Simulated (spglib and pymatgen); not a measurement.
Space group P-1 (No. 2); a = 5.628 Å, b = 6.922 Å, c = 8.293 Å, α = 108.31°, β = 104.48°, γ = 95.82°

```tsv
atom	site	symmetry	x	y	z
Ca	2i	1	0.1893	0.5765	0.3937
Ca	2i	1	0.3327	0.1377	0.1167
Ca	2i	1	0.3370	0.3580	0.7989
Al	2i	1	0.0936	0.6854	0.0304
Al	2i	1	0.2942	0.0461	0.4286
Al	2i	1	0.8746	0.1224	0.2897
N	2i	1	0.0360	0.8961	0.2146
N	2i	1	0.1630	0.2893	0.4824
N	2i	1	0.2366	0.4779	0.1017
N	2i	1	0.6131	0.0623	0.3858
N	2i	1	0.7485	0.2242	0.1106
```

Question: Which reflections appear in the electron diffraction pattern down [1 -1 0]?

Answer: one of each Friedel pair, out to 0.57 1/Å (kinematic intensities, thin crystal, no double diffraction; above 0.5 % of the strongest):

| hkl | g (1/Å) | d (Å) | I (%) |
|---|---|---|---|
| 001 | 0.133 | 7.514 | 2.0 |
| 110 | 0.265 | 3.767 | 14 |
| 002 | 0.266 | 3.757 | 1.4 |
| 1 1 -2 | 0.287 | 3.482 | 2.6 |
| 111 | 0.343 | 2.916 | 2.3 |
| 1 1 -3 | 0.376 | 2.658 | 1.3 |
| 003 | 0.399 | 2.505 | 10 |
| 112 | 0.447 | 2.235 | 44 |
| 2 2 -2 | 0.485 | 2.063 | 16 |
| 1 1 -4 | 0.486 | 2.058 | 1.8 |
| 2 2 -1 | 0.491 | 2.038 | 5.2 |
| 2 2 -3 | 0.515 | 1.944 | 14 |
| 220 | 0.531 | 1.883 | 2.8 |
| 004 | 0.532 | 1.878 | 14 |
| 113 | 0.564 | 1.773 | 61 |
| 2 2 -4 | 0.574 | 1.741 | 18 |

Coordinates from mp-1029921 of the Materials Project (computed, not measured). By spglib and pymatgen, symprec 0.01 Å.
